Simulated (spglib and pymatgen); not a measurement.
# Gd₂Zr₂O₇ in Fd-3m

```cif
data_Gd16O56Zr16
_chemical_formula_sum 'Gd16 Zr16 O56'
_space_group_name_H-M_alt 'Fd-3m :1'
_space_group_IT_number 227
_space_group_name_Hall 'F 4d 2 3 -1d'
_cell_length_a 10.57273
_cell_length_b 10.57273
_cell_length_c 10.57273
_cell_angle_alpha 90.000
_cell_angle_beta 90.000
_cell_angle_gamma 90.000
loop_
_atom_site_label
_atom_site_type_symbol
_atom_site_symmetry_multiplicity
_atom_site_Wyckoff_symbol
_atom_site_fract_x
_atom_site_fract_y
_atom_site_fract_z
_atom_site_occupancy
Gd1 Gd 16 d 0.62500 0.62500 0.62500 1
Zr1 Zr 16 c 0.12500 0.12500 0.12500 1
O1 O 48 f 0.00000 0.00000 0.21300 1
O2 O 8 b 0.50000 0.50000 0.50000 1
```

Task: Describe the stacking of atomic layers parallel to (111) and the surface mesh of an ideal cut.

Result: Surface mesh 7.476 Å × 7.476 Å, angle 120.0°, area 48.40 Å². The stacking repeats (up to a lateral shift) every 6.104 Å. Layers (atoms within 0.1 Å grouped), per mesh:

```tsv
layer	height (Å)	atoms	formal charge	gap to next (Å)
1	0.00	O3	-6	0.23
2	0.23	O	-2	0.76
3	0.99	Gd3 Zr	+13	0.76
4	1.75	O	-2	0.23
5	1.98	O3	-6	1.53
6	3.50	O3	-6	0.54
7	4.04	Gd Zr3	+15	0.54
8	4.58	O3	-6	1.53
```

With formal charges Gd +3, Zr +4, O -2: every repeat unit of whole layers carries a dipole, Tasker type III (polar); the ideal cut needs charge compensation.

Coordinates from mp-757233 of the Materials Project (computed, not measured). (spglib and pymatgen; tolerance 0.01 Å.)
